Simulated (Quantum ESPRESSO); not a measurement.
Worked example: self-consistent single point of Bi2Te3 (R3m, 5 atoms in the cell) in Quantum ESPRESSO

Computed with PBE, GBRV 1.5 ultrasoft (PBE) pseudopotentials (plane waves; Quantum ESPRESSO 7.5).

The input file:

```fortran
&CONTROL
    calculation = 'scf',
    prefix = 'bi2te3',
    outdir = './tmp',
    pseudo_dir = './',
    tprnfor = .true.,
    tstress = .true.,
/
&SYSTEM
    ibrav = 0,
    nat = 5,
    ntyp = 2,
    ecutwfc = 40,
    ecutrho = 200,
    occupations = 'smearing',
    smearing = 'fermi-dirac',
    degauss = 0.000734986,
/
&ELECTRONS
    conv_thr = 1.0e-11,
/
ATOMIC_SPECIES
Bi   208.9804  bi_pbe_v1.uspp.F.UPF
Te   127.6000  te_pbe_v1.uspp.F.UPF
ATOMIC_POSITIONS {angstrom}
Bi   12.21284029    0.00000000    1.51937163
Bi   18.24482156    0.00000000    2.26979668
Te    0.00000000    0.00000000    0.00000000
Te    6.38568755    0.00000000    0.79442884
Te   24.02234839    0.00000000    2.98856563
K_POINTS {automatic}
3 3 3  0 0 0
CELL_PARAMETERS {angstrom}
  10.29288988    -2.20094990     0.00000008
  10.29288988     2.20094990     0.00000008
   9.82225619     0.00000000     3.78299430
```

Output, abridged:

```
     Message from routine setup:
     using ibrav=0 with symmetry is DISCOURAGED, use correct ibrav instead
     G-vector sticks info
     --------------------
     sticks:   dense  smooth     PW     G-vecs:    dense   smooth      PW
     Sum        2569    2063    619                55281    39533    6439

     bravais-lattice index     =            0
     lattice parameter (alat)  =      19.8905  a.u.
     unit-cell volume          =    1156.6708 (a.u.)^3
     number of atoms/cell      =            5
     number of atomic types    =            2
     number of electrons       =        48.00
     number of Kohn-Sham states=           29
     kinetic-energy cutoff     =      40.0000  Ry
     charge density cutoff     =     200.0000  Ry
     scf convergence threshold =      1.0E-11
     mixing beta               =       0.7000
     number of iterations used =            8  plain     mixing
     Exchange-correlation= SLA  PW   PBE  PBE
                           (   1   4   3   4   0   0   0)

     crystal axes: (cart. coord. in units of alat)
               a(1) = (   0.977893  -0.209105   0.000000 )
               a(2) = (   0.977893   0.209105   0.000000 )
               a(3) = (   0.933180   0.000000   0.359410 )

     reciprocal axes: (cart. coord. in units 2 pi/alat)
               b(1) = (  0.511303 -2.391144 -1.327560 )
               b(2) = (  0.511303  2.391144 -1.327560 )
               b(3) = ( -0.000000  0.000000  2.782340 )

     ./bi_pbe_v1.uspp.F.UPF
     Pseudo is Ultrasoft + core correction, Zval = 15.0
     Using radial grid of  899 points,  6 beta functions with:
     Q(r) pseudized with  6 coefficients,  rinner =    1.000   1.000   1.000
                                                       1.000   1.000

     ./te_pbe_v1.uspp.F.UPF
     Pseudo is Ultrasoft + core correction, Zval =  6.0
     Using radial grid of  891 points,  5 beta functions with:
     Q(r) pseudized with  6 coefficients,  rinner =    1.800   1.800   1.800
                                                       1.800   1.800

     atomic species   valence    mass     pseudopotential
     Bi               15.00   208.98040     Bi( 1.00)
     Te                6.00   127.60000     Te( 1.00)

      2 Sym. Ops. (no inversion) found

   Cartesian axes

     site n.     atom                  positions (alat units)
         1        Bi     tau(   1) = (   1.1603013   0.0000000   0.1443504  )
         2        Bi     tau(   2) = (   1.7333798   0.0000000   0.2156458  )
         3        Te     tau(   3) = (   0.0000000   0.0000000   0.0000000  )
         4        Te     tau(   4) = (   0.6066829   0.0000000   0.0754760  )
         5        Te     tau(   5) = (   2.2822834   0.0000000   0.2839337  )

     number of k points=    10  Fermi-Dirac smearing, width (Ry)=  0.0007
                       cart. coord. in units 2pi/alat
        k(    1) = (   0.0000000   0.0000000   0.0000000), wk =   0.0740741
        k(    2) = (  -0.0000000   0.0000000   0.9274467), wk =   0.1481481
        k(    3) = (   0.1704344   0.7970480  -0.4425200), wk =   0.2962963
   [... 7 lines left out ...]

     Dense  grid:    55281 G-vectors     FFT dimensions: (  90,  90,  90)

     Smooth grid:    39533 G-vectors     FFT dimensions: (  81,  81,  81)

     Initial potential from superposition of free atoms

     starting charge      45.9993, renormalised to      48.0000

     negative rho (up, down):  8.626E-02 0.000E+00

     Self-consistent Calculation

     iteration #  1     ecut=    40.00 Ry     beta= 0.70
     Davidson diagonalization with overlap
     ethr =  1.00E-02,  avg # of iterations =  2.6

     negative rho (up, down):  7.894E-02 0.000E+00

     total energy              =    -449.70521278 Ry
     estimated scf accuracy    <       0.93413695 Ry

     iteration #  2     ecut=    40.00 Ry     beta= 0.70
     Davidson diagonalization with overlap
     ethr =  1.95E-03,  avg # of iterations =  3.5

     negative rho (up, down):  8.088E-02 0.000E+00

     total energy              =    -449.31953346 Ry
     estimated scf accuracy    <       3.36165315 Ry

     iteration #  3     ecut=    40.00 Ry     beta= 0.70
     Davidson diagonalization with overlap
     ethr =  1.95E-03,  avg # of iterations =  4.3

     negative rho (up, down):  8.343E-02 0.000E+00

     total energy              =    -449.83421374 Ry
     estimated scf accuracy    <       2.79281684 Ry

   [... 12 blocks of this kind left out ...]

     iteration # 16     ecut=    40.00 Ry     beta= 0.70
     Davidson diagonalization with overlap
     ethr =  1.00E-13,  avg # of iterations =  3.9

     negative rho (up, down):  8.351E-02 0.000E+00

     total energy              =    -450.12473409 Ry
     estimated scf accuracy    <          2.1E-11 Ry

     iteration # 17     ecut=    40.00 Ry     beta= 0.70
     Davidson diagonalization with overlap
     ethr =  1.00E-13,  avg # of iterations =  1.0

     negative rho (up, down):  8.351E-02 0.000E+00

     End of self-consistent calculation

          k = 0.0000 0.0000 0.0000 (  4947 PWs)   bands (ev):

   -15.6825 -15.6825 -15.6718 -15.6683 -15.6683 -15.6351 -15.6351 -15.6236
   -15.6201 -15.6201  -5.7333  -5.0857  -3.7500  -1.3426  -0.9096   5.2436
     5.4762   5.7610   5.7610   5.8844   5.8844   6.7058   6.7058   7.5331
     7.8336   8.2176   8.2176   9.4638   9.6623

          k =-0.0000 0.0000 0.9274 (  4938 PWs)   bands (ev):

   -15.6881 -15.6749 -15.6733 -15.6670 -15.6651 -15.6399 -15.6265 -15.6254
   -15.6199 -15.6171  -4.8074  -4.3590  -3.2041  -2.3935  -1.7122   2.9761
     3.9224   4.1929   4.6132   4.9422   5.0371   6.1643   6.6368   6.9231
     8.3762   8.8562   9.3658  10.2051  10.6392

   [... 8 blocks of this kind left out ...]

     the Fermi energy is     7.6833 ev

!    total energy              =    -450.12473409 Ry
     estimated scf accuracy    <          7.2E-12 Ry
     smearing contrib. (-TS)   =      -0.00000000 Ry
     internal energy E=F+TS    =    -450.12473409 Ry

     The total energy is F=E-TS. E is the sum of the following terms:
     one-electron contribution =    -144.78987196 Ry
     hartree contribution      =      97.16340104 Ry
     xc contribution           =    -172.53481322 Ry
     ewald contribution        =    -229.96344995 Ry

     convergence has been achieved in  17 iterations

     negative rho (up, down):  8.351E-02 0.000E+00

     Forces acting on atoms (cartesian axes, Ry/au):

     atom    1 type  1   force =    -0.01229413    0.00000000   -0.00152940
     atom    2 type  1   force =     0.00449850    0.00000000    0.00055953
     atom    3 type  2   force =     0.00144792    0.00000000    0.00018015
     atom    4 type  2   force =     0.00348016    0.00000000    0.00043294
     atom    5 type  2   force =     0.00286755    0.00000000    0.00035678

     Total force =     0.014029     Total SCF correction =     0.000014

     negative rho (up, down):  8.351E-02 0.000E+00
          total   stress  (Ry/bohr**3)                   (kbar)     P=       13.30
   0.00003758   0.00000000  -0.00000994            5.53        0.00       -1.46
   0.00000000   0.00011749   0.00000000            0.00       17.28        0.00
  -0.00000994   0.00000000   0.00011625           -1.46        0.00       17.10

   JOB DONE.
```

The run converged in 17 iterations.

The starting cell has typed, rounded lattice constants, without a prior relaxation at this level. Its lattice was rescaled by up to half a per cent. One atom was moved a little off its site on purpose.

Cost on one core of a shared machine: roughly 5 min.
